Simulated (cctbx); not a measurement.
## Occupancies in Mn2NiS4

Cell a = 12.2330 Å, b = 6.8920 Å, c = 13.5190 Å, α = 90.00°, β = 90.22°, γ = 90.00°; space group C2/c (no. 15); nominal formula Mn2NiS4.

Simulated single-crystal data (cctbx): Mo Kα, λ = 0.71073 Å, to d = 0.6 Å, 95 % of the full sphere, strongest reflection 20000 counts, noise from counting, a 6 % proportional error and a noise floor of 15 counts (s.d.); no absorption, and some extinction, which the refinements don't model.

With every site full:

```text
Rint 0.071, 2777 unique reflections to 0.60 A
cycle     R1     wR2    GooF  max shift (A)
   1  0.1271  0.2560   3.189   0.00200
   2  0.0337  0.0769   0.958   0.00000
final R1 0.0337 wR2 0.0769 GooF 0.958  parameters 65  data/parameter 42.7
atom        x        y        z      Ueq    occ   su(xyz)  su(Uiso or U11)
Ni1    0.00000  0.01424  0.25000   0.0124  1.000  0.00009  0.0002
Ni2    0.75000  0.25000  0.00000   0.0132  1.000  0.00000  0.0002
Mn2    0.71908  0.00067  0.73686   0.0100  1.000  0.00007  0.0001
Mn3    0.97218  0.74638  0.01480   0.0123  1.000  0.00008  0.0002
S1     0.65038  0.27257  0.82768   0.0160  1.000  0.00012  0.0003
S2     0.64128  0.26519  0.31481   0.0149  1.000  0.00013  0.0003
S3     0.89822  0.01414  0.92112   0.0106  1.000  0.00011  0.0003
S4     0.88651  0.48302  0.93643   0.0129  1.000  0.00012  0.0003
difference map: max 1.71 min -1.73 rms 0.40
Q1    0.0478  0.0488  0.1799    8    1.73  1.14 A from Ni1
Q2    0.0132  0.0836  0.6556    8    1.72  1.45 A from Ni1
Q3    0.1585  0.1761  0.9648    8    1.68  1.71 A from Mn3
Q4    0.1952  0.0624  0.5364    8    1.67  1.32 A from S3
Q5    0.1551  0.0549  0.0400    8    1.63  0.96 A from S3
Q6    0.1507  0.1514  0.1362    8    1.61  1.50 A from S3
```

With the occupancies of the suspect sites free, each still typed as its main element:

```text
Rint 0.071, 2777 unique reflections to 0.60 A
cycle     R1     wR2    GooF  max shift (A)
   1  0.0704  0.1560   1.945   0.00014
   4  0.0328  0.0756   0.942   0.00002
final R1 0.0328 wR2 0.0756 GooF 0.942  parameters 67  data/parameter 41.4
atom        x        y        z      Ueq    occ   su(xyz)  su(Uiso or U11)
Ni1    0.00000  0.01422  0.25000   0.0117  0.983  0.00009  0.0002
Ni2    0.75000  0.25000  0.00000   0.0131  1.000  0.00000  0.0002
Mn2    0.71908  0.00067  0.73686   0.0106  1.020  0.00007  0.0002
Mn3    0.97218  0.74638  0.01480   0.0123  1.000  0.00007  0.0002
S1     0.65039  0.27258  0.82769   0.0159  1.000  0.00012  0.0003
S2     0.64128  0.26518  0.31481   0.0149  1.000  0.00013  0.0003
S3     0.89822  0.01413  0.92113   0.0105  1.000  0.00011  0.0003
S4     0.88652  0.48303  0.93644   0.0128  1.000  0.00011  0.0003
su of occupancy Ni1: 0.004
su of occupancy Mn2: 0.003
difference map: max 1.68 min -1.73 rms 0.40
Q1    0.0478  0.0482  0.1802    8    1.78  1.14 A from Ni1
Q2    0.1950  0.0641  0.5365    8    1.73  1.32 A from S3
Q3    0.1499  0.1504  0.1359    8    1.69  1.49 A from S3
Q4    0.1553  0.0541  0.0397    8    1.69  0.97 A from S3
Q5    0.0130  0.0840  0.6557    8    1.68  1.45 A from Ni1
Q6    0.1588  0.1752  0.9645    8    1.67  1.71 A from Mn3
```

**Question.** What is the disorder?

X-rays count electrons. Ni1 refines to 0.983(0.004), or 27.5 electrons; the site truly holds 0.85 Ni and 0.15 Mn, 27.6 electrons, which is 0.984 of Ni; Mn2 refines to 1.020(0.003), or 25.5 electrons; the site truly holds 0.925 Mn and 0.075 Ni, 25.2 electrons, which is 1.009 of Mn. A value under 1 can't tell vacancies from a lighter guest, and one over 1 needs a heavier guest; chemistry or a second radiation must settle which. Occupancy correlates with U and the scale, and the two elements' form factors differ in shape, so the match is approximate.

Freeing them takes R1 from 0.0337 to 0.0328 and GooF from 0.96 to 0.94.

The model is made up (kin elements in a known structure type, no relaxation), so it says nothing on whether the phase exists.

What the underlying runs cost (cctbx, Mn2NiS4), all on 1 thread of Arm Neoverse N1, shared host:

| run | wall time |
| --- | --- |
| refinement (altered settings) | 0.72 s |
| refinement | 0.86 s |

[Middle refinement cycles are left out of these outputs.]

[Logs are printed without paths, hosts, clocks, repeated set-up lines and the standing remarks that a program may print on its own settings, such as how far it seeks lower states.]
